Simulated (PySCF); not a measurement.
Gas-phase reaction: 2 SiH2Cl ⇌ SiH3 + SiHCl2

Computed with PySCF and rigid-rotor harmonic-oscillator thermochemistry at 1 bar. † marks an energy on the PBE0/def2-TZVP geometry and frequencies; other levels use their own. Open shells (unrestricted): SiH2Cl (multiplicity 2), SiH3 (multiplicity 2), SiHCl2 (multiplicity 2). SiH2Cl, SiHCl2: computed as isolated molecules; such fragments, hydroxides, amides, oligomers or adducts are transient or little studied in the gas.

```
level              ΔH°(298 K), kJ
-----------------  --------------
BLYP/def2-TZVP†                -6
HF/def2-TZVP†                  -3
PBE0/def2-TZVP                [?]
r2SCAN/def2-TZVP†             [?]
LDA/def2-TZVP†                -10
```

Complete the blanks.


- PBE0/def2-TZVP, ΔH°(298 K), kJ: -7
- r2SCAN/def2-TZVP†, ΔH°(298 K), kJ: -9
